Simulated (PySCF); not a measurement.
Gas-phase reaction: 2 WO3 + 2 F2 ⇌ 2 WO2F2 + O2

Energies from PySCF, thermal terms from the rigid-rotor harmonic-oscillator model, ideal gas at 1 bar. † marks an energy on the PBE0/def2-TZVP geometry and frequencies; other levels use their own. MP2 freezes the core. Open shells (unrestricted): O2 (multiplicity 3); the rest are closed-shell singlets. W: scalar-relativistic def2 core potential, no spin-orbit coupling. WO2F2: computed as isolated molecules; such fragments, hydroxides, amides, oligomers or adducts are transient or little studied in the gas. MP2 isn't extrapolated to the basis-set limit; its ΔH°(298 K) is -1348.5 kJ in def2-SVP and -1338.8 kJ in def2-TZVPP. The harmonic model lacks anharmonicity and excited electronic states, which grow with temperature; levels with a mode under 35 cm⁻¹ are left out.

```
level              ΔE electronic, kJ  ΔH°(298 K), kJ  ΔS°(298 K), J/K  ΔG°(1000 K), kJ
-----------------  -----------------  --------------  ---------------  ---------------
BLYP/def2-TZVP†                -1306           -1300             -134            -1172
M06-2X/def2-TZVP†              -1424           -1418             -134            -1290
MP2/def2-SVP†                  -1354           -1348             -134            -1220
MP2/def2-TZVPP†                -1345           -1339             -134            -1210
PBE/def2-SVP                   -1338           -1332             -130            -1207
r2SCAN/def2-TZVP†              -1406           -1400             -134            -1271
```
ΔH° is lowest at M06-2X/def2-TZVP† and highest at BLYP/def2-TZVP†. No reference value is set beside these.
